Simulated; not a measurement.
Sensitivity of a calculation on KInO2 (R-3m, 4 atoms in the cell) to its settings

```
KInO2
1.0
    1.62715     0.93944     5.90719
   -1.62715     0.93944     5.90719
    0.00000    -1.87888     5.90719
In K O
1 1 2
Cartesian
  0.00000   0.00000   0.00000
  0.00000   0.00000   8.86078
  0.00000   0.00000   4.72634
  0.00000   0.00000  12.99522
```

Base run A: LDA (PW92), default PAW files made with PBE, self-consistent single point.

Its settings: kpoints.mp_grid.grid = 10 10 10; kpoints.mp_grid.shift = 0.5 0.5 0.5; hamiltonian.xc = lda; hamiltonian.pseudopotentials = {kind: paw} (the program's default PAW files); scf.occupations.method = cold; scf.occupations.width = 0.0073 Ry.

The starting cell was generated: these elements placed on a structure prototype, without a prior relaxation; it need not be a known phase or ordering of this composition. Its lattice was rescaled by a random factor within 2.5 % of one. The program's pressure includes its estimate of the finite-basis (Pulay) stress. The shifted mesh does not hold Γ, so a gap read on it misses any band edge there.

ΔF is the free energy per atom less that of run A. A dash stands where there is no value to compare (another energy zero or no entropy term, no result, no spin, no clean gap, or a mesh too coarse for one). Total energies depend on the potentials, the functional and any Hubbard or dispersion term, so they are compared only between runs that share all of them.

Run A gave: pressure (GPa) 0.44; largest force (eV/Å) 0.747; gap on the mesh (eV) 2.501; k-points 110.

Runs:
- B: scf.convergence.dr2_threshold: default (1e-07 eV) → 1e-06 eV
- C: hamiltonian.xc: lda → pbesol; magnetization.noncollinear: default → true; magnetization.spin_orbit: default → true [PBEsol with spin-orbit coupling]
- D: kpoints.mp_grid.grid: 10 10 10 → 8 8 8
- E: kpoints.mp_grid.grid: 10 10 10 → 11 11 11
- F: crystal.symmetry.detect: default → false
- G: scf.mixing.preconditioner: default (the program chose none) → kerker; scf.mixing.q_tf: default → 0.2
- H: scf.mixing.algorithm: default (the program chose MSR1) → broyden
- I: scf.mixing.algorithm: default (the program chose MSR1) → anderson; scf.mixing.beta: default → 0.02

Problem. What does run D change against A?

Solution. The free energy is nearly the same (within 1 meV/atom), the pressure stays at 0.44 GPa, the largest force stays at 0.747 eV/Å and the gap on the mesh goes from 2.501 to 2.520 eV.

Problem. What does run C change against A?

Solution. The pressure goes from 0.44 to 5.12 GPa, the largest force goes from 0.747 to 0.628 eV/Å and the gap on the mesh goes from 2.501 to 2.557 eV.

```tsv
run	ΔF (meV/atom)	pressure (GPa)	largest force (eV/Å)	gap on the mesh (eV)	k-points
A	0.00	0.44	0.747	2.501	110
B	0.00	0.44	0.747	2.501	110
C	–	5.12	0.628	2.557	110
D	0.00	0.44	0.747	2.520	60
E	0.00	0.44	0.747	2.495	146
F	0.00	0.44	0.747	2.501	500
G	0.00	0.44	0.747	2.501	110
H	0.00	0.44	0.747	2.501	110
I	0.00	0.44	0.747	2.501	110
```

Keys are those of the program.
